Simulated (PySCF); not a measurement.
Gas-phase reaction: 2 Sn(OH)2 → Sn2O2 + 2 H2O

Method: PySCF energies (xtb for GFN2) plus ideal-gas RRHO corrections (1 bar). † marks an energy on the PBE0/def2-TZVP geometry and frequencies; other levels use their own. MP2 and CCSD(T) freeze the core. All species are closed-shell singlets. Sn: scalar-relativistic def2 core potential, no spin-orbit coupling. Sn(OH)2, Sn2O2: computed as isolated molecules; such fragments, hydroxides, amides, oligomers or adducts are transient or little studied in the gas. MP2 isn't extrapolated to the basis-set limit; its ΔH°(298 K) is 20.9 kJ in def2-SVP and 22.2 kJ in def2-TZVPP. CCSD(T) isn't extrapolated to the basis-set limit; its ΔH°(298 K) is 27.0 kJ in def2-SVP and 33.9 kJ in def2-TZVPP. The harmonic model lacks anharmonicity and excited electronic states, which grow with temperature; levels with a mode under 35 cm⁻¹ are left out. Internal rotation in Sn(OH)2 is treated as a harmonic vibration of one conformer, which makes the entropy rough.

ΔH° and ΔS° at 298 K: BLYP/def2-TZVP† 61 kJ, 101 J/K; CCSD(T)/def2-SVP† 27 kJ, 101 J/K; GFN2-xTB 200 kJ, 92 J/K; M06-2X/def2-TZVP† 65 kJ, 101 J/K; MP2/def2-SVP† 21 kJ, 101 J/K.

Question: With the heat capacities included, give log10 K (1 bar) at 500, 600, 800, 1200, 1400 K from BLYP/def2-TZVP†, CCSD(T)/def2-SVP†, GFN2-xTB, M06-2X/def2-TZVP†, MP2/def2-SVP†.

Answer: 
```json
[
 {"T (K)": "500", "BLYP/def2-TZVP†": "-1.2", "CCSD(T)/def2-SVP†": "2.4", "GFN2-xTB": "-16.1", "M06-2X/def2-TZVP†": "-1.6", "MP2/def2-SVP†": "3.0"},
 {"T (K)": "600", "BLYP/def2-TZVP†": "-0.2", "CCSD(T)/def2-SVP†": "2.8", "GFN2-xTB": "-12.8", "M06-2X/def2-TZVP†": "-0.5", "MP2/def2-SVP†": "3.3"},
 {"T (K)": "800", "BLYP/def2-TZVP†": "1.0", "CCSD(T)/def2-SVP†": "3.3", "GFN2-xTB": "-8.6", "M06-2X/def2-TZVP†": "0.8", "MP2/def2-SVP†": "3.7"},
 {"T (K)": "1200", "BLYP/def2-TZVP†": "2.1", "CCSD(T)/def2-SVP†": "3.6", "GFN2-xTB": "-4.5", "M06-2X/def2-TZVP†": "1.9", "MP2/def2-SVP†": "3.9"},
 {"T (K)": "1400", "BLYP/def2-TZVP†": "2.4", "CCSD(T)/def2-SVP†": "3.6", "GFN2-xTB": "-3.4", "M06-2X/def2-TZVP†": "2.2", "MP2/def2-SVP†": "3.9"}
]
```
